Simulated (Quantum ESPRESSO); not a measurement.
```
CELL_PARAMETERS angstrom
      0.00000     6.14082     6.14082
      6.14082     0.00000     6.14082
      6.14082     6.14082     0.00000
ATOMIC_POSITIONS crystal
  Cs 0.75000 0.75000 0.75000
  Cs 0.25000 0.25000 0.25000
  Na 0.50000 0.50000 0.50000
  In 0.00000 0.00000 0.00000
  I  0.75964 0.24036 0.24036
  I  0.24036 0.75964 0.75964
  I  0.24036 0.75964 0.24036
  I  0.75964 0.24036 0.75964
  I  0.24036 0.24036 0.75964
  I  0.75964 0.75964 0.24036
```
The cell comes from the Materials Project (a computed structure). It is Cs2NaInI6 in Fm-3m; whether this form has been observed was not checked. Stability against distortions was not tested.

A lattice sum over point charges, one formal value an element (Cs +1, Na +1, In +3, I -1), with no Sternheimer factor, costs far less than a self-consistent run. Taken along the main axis of each site's self-consistent tensor, it gives:

```tsv
site	V along that axis, point charges (a.u.)
I (atoms 5, 6, 7, 8, 9, 10)	0.030
```

Question: How do the values of PBE PAW (JTH datasets; density from pw.x of a modified build of Quantum ESPRESSO, gradients reconstructed from it by a script) compare?

Answer: 
```tsv
site	Vzz, PAW (a.u.)	PAW over point charges
I	4.494	150
```
  Cores are frozen. I had no test against all-electron runs. Spin–orbit coupling is left out, a limit on I.
